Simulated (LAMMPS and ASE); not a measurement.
Interatomic potentials scored against PBE on 6 thermal frames of Ta (bcc), 54 atoms, from CHGNet MD at 1640 K and 0 GPa (started from the crystal; by its diffusion the run was solid).

Reference: DFT, PBE, plane waves, the unnamed code's default PAW set, run with the unnamed code at one k-point, whose own sampling error enters the misses (most for metals); rms force 1.36 eV/Å, static pressure 1.0 GPa, which carries the basis error of a finite cutoff. Potentials ran in LAMMPS and ASE. The frames were drawn by MD with CHGNet 0.3.0, so they lie where that potential goes, which can favour it. The MPtrj networks were trained on PBE and PBE+U, and their training set holds relaxations of crystals, many of these compositions among them. Potentials trained on another functional, or fitted to measurement, also carry the gap between that and the reference.

- fitted Lennard-Jones: Lennard-Jones 12-6 pair potential, with sigma and epsilon fitted to these very forces
- SNAP Ta06A.snap: classical MD, LAMMPS pair style snap, file Ta06A.snap
- SevenNet-0: SevenNet-0, trained on MPtrj
- MEAM library.meam-Ta: classical MD, LAMMPS pair style meam, file library.meam (library.meam-Ta)
- Ta_param.pod: classical MD, LAMMPS pair style pod, file Ta_param.pod
- EAM-type CuTa.eam.alloy: classical MD, LAMMPS pair style eam/alloy, file CuTa.eam.alloy
- CHGNet r2SCAN: CHGNet transfer-learned on r2SCAN data
- CHGNet 0.3.0: CHGNet 0.3.0, trained on MPtrj (PBE and PBE+U)
- SevenNet-l3i5: SevenNet-l3i5, trained on MPtrj

Task: Order fitted Lennard-Jones, SNAP Ta06A.snap, SevenNet-0, MEAM library.meam-Ta, Ta_param.pod by force error, lowest first.

Result: SNAP Ta06A.snap (0.28 eV/Å), Ta_param.pod (0.40 eV/Å), SevenNet-0 (0.43 eV/Å), fitted Lennard-Jones (0.65 eV/Å), MEAM library.meam-Ta (1.6 eV/Å)
